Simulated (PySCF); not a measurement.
Gas-phase reaction: SiHCl + Cl2 → SiCl3 + H

Method: PySCF energies plus ideal-gas RRHO corrections (1 bar). † marks an energy on the PBE0/def2-TZVP geometry and frequencies; other levels use their own. CCSD(T) freezes the core. 6-31G* has spherical d functions here. Open shells (unrestricted): SiCl3 (multiplicity 2), H (multiplicity 2); the rest are closed-shell singlets. B3LYP is the form with VWN-RPA correlation. SiHCl: computed as isolated molecules; such fragments, hydroxides, amides, oligomers or adducts are transient or little studied in the gas. CCSD(T) isn't extrapolated to the basis-set limit.

| level | ΔH°(298 K), kJ |
|---|---|
| B3LYP/6-31G* | -145 |
| BLYP/def2-TZVP† | (withheld) |
| CCSD(T)/def2-SVP† | (withheld) |
| HF/def2-TZVP† | -246 |
| PBE/def2-SVP | -176 |
| PBE/def2-TZVP† | -166 |
| ωB97X-V/def2-TZVP† | (withheld) |

### Question
Complete the blanks.

### Answer

- BLYP/def2-TZVP†, ΔH°(298 K), kJ: -127
- CCSD(T)/def2-SVP†, ΔH°(298 K), kJ: -167
- ωB97X-V/def2-TZVP†, ΔH°(298 K), kJ: -174
